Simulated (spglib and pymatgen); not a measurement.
Space group C2 (No. 5); a = 7.5415 Å, b = 11.5014 Å, c = 5.2881 Å, α = γ = 90.00°, β = 134.36°

```tsv
atom	site	symmetry	x	y	z
Na	2a	2	0.0000	0.3758	0.0000
Eu	2b	2	0.5000	0.1234	0.5000
Mo	2a	2	0.0000	0.8762	0.0000
Mo	2b	2	0.5000	0.6246	0.5000
O	4c	1	0.3583	0.2866	0.6187
O	4c	1	0.3474	0.7088	0.1055
O	4c	1	0.2378	0.0410	0.5771
O	4c	1	0.2377	0.9635	0.0862
```

### Question
List all atoms of the conventional cell.

### Answer
24 atoms, in fractional coordinates:

```json
[
 {"atom": "Na", "x": "0.0000", "y": "0.3758", "z": "0.0000"},
 {"atom": "Na", "x": "0.5000", "y": "0.8758", "z": "0.0000"},
 {"atom": "Eu", "x": "0.0000", "y": "0.6234", "z": "0.5000"},
 {"atom": "Eu", "x": "0.5000", "y": "0.1234", "z": "0.5000"},
 {"atom": "Mo", "x": "0.0000", "y": "0.8762", "z": "0.0000"},
 {"atom": "Mo", "x": "0.5000", "y": "0.3762", "z": "0.0000"},
 {"atom": "Mo", "x": "0.0000", "y": "0.1246", "z": "0.5000"},
 {"atom": "Mo", "x": "0.5000", "y": "0.6246", "z": "0.5000"},
 {"atom": "O", "x": "0.1417", "y": "0.7866", "z": "0.3813"},
 {"atom": "O", "x": "0.3583", "y": "0.2866", "z": "0.6187"},
 {"atom": "O", "x": "0.6417", "y": "0.2866", "z": "0.3813"},
 {"atom": "O", "x": "0.8583", "y": "0.7866", "z": "0.6187"},
 {"atom": "O", "x": "0.1526", "y": "0.2088", "z": "0.8945"},
 {"atom": "O", "x": "0.3474", "y": "0.7088", "z": "0.1055"},
 {"atom": "O", "x": "0.6526", "y": "0.7088", "z": "0.8945"},
 {"atom": "O", "x": "0.8474", "y": "0.2088", "z": "0.1055"},
 {"atom": "O", "x": "0.2378", "y": "0.0410", "z": "0.5771"},
 {"atom": "O", "x": "0.2622", "y": "0.5410", "z": "0.4229"},
 {"atom": "O", "x": "0.7378", "y": "0.5410", "z": "0.5771"},
 {"atom": "O", "x": "0.7622", "y": "0.0410", "z": "0.4229"},
 {"atom": "O", "x": "0.2377", "y": "0.9635", "z": "0.0862"},
 {"atom": "O", "x": "0.2623", "y": "0.4635", "z": "0.9138"},
 {"atom": "O", "x": "0.7377", "y": "0.4635", "z": "0.0862"},
 {"atom": "O", "x": "0.7623", "y": "0.9635", "z": "0.9138"}
]
```

Coordinates from mp-1221078 of the Materials Project (computed, not measured). (spglib and pymatgen; tolerance 0.01 Å.)
